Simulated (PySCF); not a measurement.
Gas-phase reaction: 3 In(CH3)3 + 3 C3H4 (allene) → 3 InCH3 + 5 C3H6 (cyclic)

Energies from PySCF, thermal terms from the rigid-rotor harmonic-oscillator model, ideal gas at 1 bar. † marks an energy on the PBE0/def2-TZVP geometry and frequencies; other levels use their own. MP2 freezes the core. All species are closed-shell singlets. In: scalar-relativistic def2 core potential, no spin-orbit coupling. InCH3: computed as isolated molecules; such fragments, hydroxides, amides, oligomers or adducts are transient or little studied in the gas. MP2 isn't extrapolated to the basis-set limit.

```csv
level,"ΔH°(298 K), kJ"
BLYP/def2-TZVP†,-29
MP2/def2-TZVPP†,…
PBE/def2-SVP,-173
PBE0/def2-SVP†,…
PBE0/def2-TZVP,…
LDA/def2-TZVP†,-106
```

Problem. Fill in the missing entries.

Solution. 
- MP2/def2-TZVPP†, ΔH°(298 K), kJ: -76
- PBE0/def2-SVP†, ΔH°(298 K), kJ: -212
- PBE0/def2-TZVP, ΔH°(298 K), kJ: -131
